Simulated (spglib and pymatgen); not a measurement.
Be12Pd in I4/mmm

```cif
data_Be24Pd2
_chemical_formula_sum 'Be24 Pd2'
_space_group_name_H-M_alt 'I4/mmm'
_space_group_IT_number 139
_space_group_name_Hall '-I 4 2'
_cell_length_a 7.27315
_cell_length_b 7.27315
_cell_length_c 4.18221
_cell_angle_alpha 90.000
_cell_angle_beta 90.000
_cell_angle_gamma 90.000
loop_
_atom_site_label
_atom_site_type_symbol
_atom_site_symmetry_multiplicity
_atom_site_Wyckoff_symbol
_atom_site_fract_x
_atom_site_fract_y
_atom_site_fract_z
_atom_site_occupancy
Be1 Be 8 f 0.25000 0.25000 0.25000 1
Be2 Be 8 i 0.00000 0.34824 0.00000 1
Be3 Be 8 j 0.00000 0.22552 0.50000 1
Pd1 Pd 2 a 0.00000 0.00000 0.00000 1
```

**Question.** What layers does a cut along (110) meet, and what is the surface unit cell?

**Answer.** Surface mesh 4.182 Å × 5.552 Å, angle 112.1°, area 21.51 Å². The stacking repeats (up to a lateral shift) every 5.143 Å. Layers (atoms within 0.1 Å grouped), per mesh:

| layer | height (Å) | atoms | gap to next (Å) |
|---|---|---|---|
| 1 | 0.00 | Be2 | 0.63 |
| 2 | 0.63 | Be2 | 0.78 |
| 3 | 1.41 | Be2 | 0.78 |
| 4 | 2.19 | Be2 | 0.63 |
| 5 | 2.82 | Be2 | 1.16 |
| 6 | 3.98 | Pd Be2 | 1.16 |

The structure is the DFT-relaxed one (GGA, GGA+U or r2SCAN) of Materials Project entry mp-12666. By spglib and pymatgen, symprec 0.01 Å.
